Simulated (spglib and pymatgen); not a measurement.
Simulated powder pattern, Fe Kα, λ = 1.93735 Å (kinematic, ideal powder, no thermal factors, no anomalous dispersion; the 14 strongest lines at most, above 1 %, up to 2θ = 90°):

| 2θ (°) | I/Imax (%) |
|---|---|
| 29.53 | 9.6 |
| 38.98 | 26 |
| 43.83 | 100 |
| 45.33 | 82 |
| 45.36 | 5.6 |
| 56.30 | 60 |
| 61.31 | 7.2 |
| 64.85 | 2.5 |
| 64.90 | 21 |
| 73.96 | 46 |
| 75.08 | 5.1 |
| 83.71 | 20 |
| 83.78 | 25 |

Problem. To which candidate does the pattern belong?
(A) Eu(NiGe)2, I4/mmm (No. 139), a = b = 4.1063 Å, c = 10.0493 Å, α = β = γ = 90.00°
(B) La(NiGe)2, I4/mmm (No. 139), a = b = 4.1843 Å, c = 9.8816 Å, α = β = γ = 90.00°
(C) Ni2GeO4, Fd-3m, origin choice 1 (No. 227), a = b = c = 8.2210 Å, α = β = γ = 90.00°
(D) LaNiGe3, I4mm (No. 107), a = b = 4.4021 Å, c = 9.6821 Å, α = β = γ = 90.00°

Solution. A, Eu(NiGe)2, I4/mmm (No. 139), a = b = 4.1063 Å, c = 10.0493 Å, α = β = γ = 90.00°

Other candidates: LaNiGe3, DFT-relaxed, Materials Project mp-1207245; La(NiGe)2, DFT-relaxed, Materials Project mp-19979; Ni2GeO4, DFT-relaxed, Materials Project mp-22638.

Structure: Materials Project mp-3333, relaxed with DFT. Analysis: spglib and pymatgen, 0.01 Å.
